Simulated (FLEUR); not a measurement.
# Magnetic state of CrPdO2 from several starts, part 2 of 2

A self-consistent run ends on one state, which hangs on the start. Several orders of CrPdO2 are started in FLEUR and their energies compared.

FLEUR MaX-R8.1; PBEsol; all-electron FLAPW, Dirac cores, scalar-relativistic bands.

So far. Step 2 (Order 1, typed as ferro +): After 26 cycles the largest moment stands at 2.68 μB. Step 4 (Order 3, typed as antiferro q=(0,0,1/2) +-): It lies 48.4 meV a seeded atom under the first start, and its largest moment is 2.57 μB against 2.68 μB.

### Step 5. Start 4: no spin polarisation

A spinless run gives the zero against which the gain from the moments is read.

The k list default-1 (kpts.xml, not shown) is a Γ-centred 8×8×8 mesh.

Contents of inp.xml:

```
<?xml version="1.0" encoding="UTF-8" standalone="no"?>
<fleurInput fleurInputVersion="0.39">
   <comment>
      CrPdO2
   </comment>
   <calculationSetup>
      <cutoffs Kmax="4.4" Gmax="13.2" GmaxXC="13.2" numbands="0"/>
      <scfLoop itmax="130" minDistance="0.00002" maxIterBroyd="15" imix="Anderson" alpha="0.05" precondParam="0.0" spinf="2.0" sdNocoIR="T"/>
      <coreElectrons ctail="T" frcor="F" kcrel="0" coretail_lmax="0"/>
      <xcFunctional name="PBEs" relativisticCorrections="F"/>
      <magnetism jspins="1"/>
      <soc l_soc="F" theta="0.0" phi="0.0" spav="F"/>
      <expertModes spex="0" secvar="F"/>
      <geometryOptimization l_f="F" forcealpha="1.0" forcemix="BFGS" epsdisp="0.00001" epsforce="0.00001"/>
      <ldaU l_linMix="F" mixParam="0.05" spinf="1.0"/>
   </calculationSetup>
   <cell>
      <bzIntegration valenceElectrons="42.0" mode="hist" fermiSmearingEnergy="0.00293995">
         <kPointListSelection listName="default-1"/>
         <xi:include xmlns:xi="http://www.w3.org/2001/XInclude" href="kpts.xml"> </xi:include>
      </bzIntegration>
      <xi:include xmlns:xi="http://www.w3.org/2001/XInclude" href="sym.xml"> </xi:include>
      <bulkLattice scale="1.0">
         <bravaisMatrix>
            <row-1>    2.7817832282459318     1.6060632955983400    11.3750129740966681</row-1>
            <row-2>   -2.7817832282459318     1.6060632955983400    11.3750129740966681</row-2>
            <row-3>    0.0000000000000000    -3.2121265913667556    11.3750129740777712</row-3>
         </bravaisMatrix>
      </bulkLattice>
   </cell>
   <atomSpecies>
      <species name="Chromium (Cr)" element="Cr" atomicNumber="24">
         <mtSphere radius="2.32" gridPoints="767" logIncrement="0.016"/>
         <atomicCutoffs lmax="8" lnonsphr="6"/>
         <electronConfig flipSpins="F">
            <coreConfig>(1s1/2) (2s1/2) (2p1/2) (2p3/2)</coreConfig>
            <valenceConfig>(3s1/2) (3p1/2) (3p3/2) (4s1/2) (3d3/2) (3d5/2)</valenceConfig>
            <stateOccupation state="(4s1/2)" spinUp="0.500000" spinDown="0.500000"/>
            <stateOccupation state="(3d3/2)" spinUp="1.000000" spinDown="1.000000"/>
            <stateOccupation state="(3d5/2)" spinUp="1.500000" spinDown="1.500000"/>
         </electronConfig>
         <energyParameters s="4" p="4" d="3" f="4"/>
         <lo type="SCLO" l="0" n="3" eDeriv="0"/>
         <lo type="SCLO" l="1" n="3" eDeriv="0"/>
      </species>
      <species name="Palladium (Pd)" element="Pd" atomicNumber="46">
         <mtSphere radius="2.39" gridPoints="791" logIncrement="0.016"/>
         <atomicCutoffs lmax="8" lnonsphr="6"/>
         <electronConfig flipSpins="F">
            <coreConfig>(1s1/2) (2s1/2) (2p1/2) (2p3/2) (3s1/2) (3p1/2) (3p3/2) (4s1/2) (3d3/2) (3d5/2)</coreConfig>
            <valenceConfig>(4p1/2) (4p3/2) (5s1/2) (4d3/2) (4d5/2)</valenceConfig>
            <stateOccupation state="(5s1/2)" spinUp="0.500000" spinDown="0.500000"/>
            <stateOccupation state="(4d3/2)" spinUp="1.800000" spinDown="1.800000"/>
            <stateOccupation state="(4d5/2)" spinUp="2.700000" spinDown="2.700000"/>
         </electronConfig>
         <energyParameters s="5" p="5" d="4" f="4"/>
         <lo type="SCLO" l="1" n="4" eDeriv="0"/>
      </species>
      <species name="Oxygen (O)" element="O" atomicNumber="8">
         <mtSphere radius="1.31" gridPoints="433" logIncrement="0.024"/>
         <atomicCutoffs lmax="6" lnonsphr="4"/>
         <electronConfig flipSpins="F">
            <coreConfig>(1s1/2)</coreConfig>
            <valenceConfig>(2s1/2) (2p1/2) (2p3/2)</valenceConfig>
            <stateOccupation state="(2p1/2)" spinUp="0.666667" spinDown="0.666667"/>
            <stateOccupation state="(2p3/2)" spinUp="1.333333" spinDown="1.333333"/>
         </electronConfig>
         <energyParameters s="2" p="2" d="3" f="4"/>
      </species>
   </atomSpecies>
   <atomGroups>
      <atomGroup species="Chromium (Cr)">
         <relPos label="                   1">1.000/2.000 1.000/2.000 1.000/2.000</relPos>
         <force calculate="T" relaxXYZ="TTT"/>
      </atomGroup>
      <atomGroup species="Palladium (Pd)">
         <relPos label="                   2">.0000000000 .0000000000 .0000000000</relPos>
         <force calculate="T" relaxXYZ="TTT"/>
      </atomGroup>
      <atomGroup species="Oxygen (O)">
         <relPos label="                   3">-.1113259100 -.1113259100 -.1113259100</relPos>
         <relPos label="                   4">.1113259100 .1113259100 .1113259100</relPos>
         <force calculate="T" relaxXYZ="TTT"/>
      </atomGroup>
   </atomGroups>
   <output dos="F" band="F" slice="F">
      <bandDOS minEnergy="-.5*Htr" maxEnergy="0.5*Htr" sigma="0.015" storeEVData="T"/>
      <plotting iplot="0" polar="F">
         <plot TwoD="T" vec1="  1.0  0.0  0.0" vec2="  0.0  1.0  0.0" vec3="  0.0  0.0  1.0" zero="  0.0  0.0  0.0" file="plot"/>
      </plotting>
      <moessbauerParams electricFieldGradient="F" isomerShift="F" coreHyperfine="F" valenceHyperfine="F"/>
   </output>
</fleurInput>
```

Contents of crystal.txt:

```
CrPdO2
&input film=F cartesian=F /
1.47205629008  0.84989209531  6.01939763970
-1.47205629008  0.84989209531  6.01939763970
0.00000000000  -1.69978419071  6.01939763969
1.8897261246
1.0 1.0 1.0

4
24 0.50000000000  0.50000000000  0.50000000000
46 0.00000000000  0.00000000000  0.00000000000
8 0.88867409000  0.88867409000  0.88867409000
8 0.11132591000  0.11132591000  0.11132591000

&kpt div1=8 div2=8 div3=8 gamma=T /
```

Run with:

```console
> OMP_NUM_THREADS=1 inpgen -f crystal.txt > inpgen.log  # inp.xml is then edited as shown
> OMP_NUM_THREADS=1 mpirun -n 4 fleur_MPI > fleur.log
```

Run time: 47 s. Hardware: 4 MPI ranks of Arm Neoverse V2, shared host; peak memory 0.26 GiB.

Numbers from this step:

* free energy: -169920.6016 eV
* program's band gap on this mesh (in a metal only a level spacing): 0.01384 eV
* final state: non-magnetic (no spin polarisation)

It lies 895 meV a seeded atom over the first start.

### Step 6. Ranking

Free energies are divided by the number of seeded atoms, so that cells of unlike size compare. Wavevectors q in the names are fractions of the primitive cell's reciprocal vectors.

Orders:

```
                   start        final state  typed order kept  energy over the lowest (meV a seeded atom)  largest sphere moment (μB)  net moment (μB a primitive cell)  mesh matched  CPU time (s)
                 ferro +      ferromagnetic               yes                                       48.44                       2.678                             2.843           yes         360.9
antiferro q=(0,0,1/2) +-  antiferromagnetic               yes                                           0                       2.573                                 0           yes          2069
    no spin polarisation       non-magnetic                 -                                         943                           0                                 0           yes         185.6
```

### Step 7. What came out

```json
{"lowest state found": "antiferromagnetic (typed antiferro q=(0,0,1/2) +-)", "largest site spin moment": "2.57 μB", "next finished state": "ferromagnetic, 48.4 meV a seeded atom higher", "energy gained by spin polarisation": "943 meV a seeded atom"}
```

What this shows: The lowest state found is antiferromagnetic, reached from the start antiferro q=(0,0,1/2) +-, with moments up to 2.57 μB. The next finished state costs 48 meV a seeded atom. Forming the largest moments gains far more than ordering them, so they should outlast the ordering temperature. 1 start gave no converged result and is missing from the ranking; where cut off, the energy had nearly settled 6.4 meV a seeded atom over the lowest. Only 4 starts were tried; other patterns of signs, canted and longer-period orders were not. Computed site moments are spin alone, inside the muffin-tin sphere; measured ones also hold the orbital part and what lies outside the sphere, and fluctuations can lower them.

Calculation against experiment:

```
        quantity  measured          PBEsol
moment (Cr) (μB)       2.2  2.57 (+17.0 %)
```

Measured values from arxiv:1403.2804 (2014).

**Verdict.** The moment is off by +17.0 %. No cell relaxation is part of this session.

[Logs and program files are shortened in this print: banners, set-up blocks, solver, clock and traceback lines can be left out without a mark of their own.]

[Logs are printed without paths, hosts, clocks, repeated set-up lines and the standing remarks that a program may print on its own settings, such as how far it seeks lower states.]

[Hosts, paths, dates, database ids (printed as entryN), source tags and the programs' standing remarks are cut or masked in the printed files.]

[Where a cell is said to come from a database of computed structures, the database is the Materials Project.]
